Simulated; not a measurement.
FH2SbTe2, SMILES [TeH][Sb]([F])[TeH].

Geometry optimised at B3LYP-D3(BJ)/def2-SVP. The def2 effective core potentials stand for the cores of Sb, Te; spin–orbit coupling is left out.

Two levels are set side by side: PBE/def2-SVPD and PBE0/def2-SVPD. Energy differences of separate SCF runs at the same geometry; the states with an electron removed or added have multiplicity 2 and 2. Differences are taken from unrounded values.

| quantity | PBE0 | PBE | PBE minus PBE0 |
|---|---|---|---|
| vertical ionisation energy (eV) | 8.36 | 8.07 | -0.29 |
| vertical electron affinity (eV) | 0.66 | 0.62 | -0.04 |
| vertical singlet–triplet gap (eV) | 3.07 | 2.99 | -0.09 |
